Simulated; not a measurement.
This cell was written in a non-standard basis with a shifted origin.

```xyz
3
Lattice="0.0000 0.0000 6.2071 -1.6444 2.8482 6.2071 -3.2888 0.0000 0.0000" Properties=species:S:1:pos:R:3 pbc="T T T"
S     -3.3499     2.1796    10.3697
S     -1.7055     1.2302     7.7466
Si    -3.3499     0.2808     2.8511
```

Task: Reduce this cell to its standard setting and name the space group.

Result: Trigonal, point group -3m, Pearson symbol hP3, CdI2 type structure; the primitive cell holds 3 atoms. Sites, in one of the equivalent choices of origin:

Space group P-3m1 (No. 164); a = b = 3.2888 Å, c = 6.2071 Å, α = β = 90.00°, γ = 120.00°

```csv
atom,site,symmetry,x,y,z
Si,1a,-3m.,0.0000,0.0000,0.0000
S,2d,3m.,0.3333,0.6667,0.2113
```

The structure was relaxed: r2SCAN, not spin-polarised, no dispersion term. These elements were put into this structure type; it need not be a real phase. By spglib and pymatgen, symprec 0.01 Å.
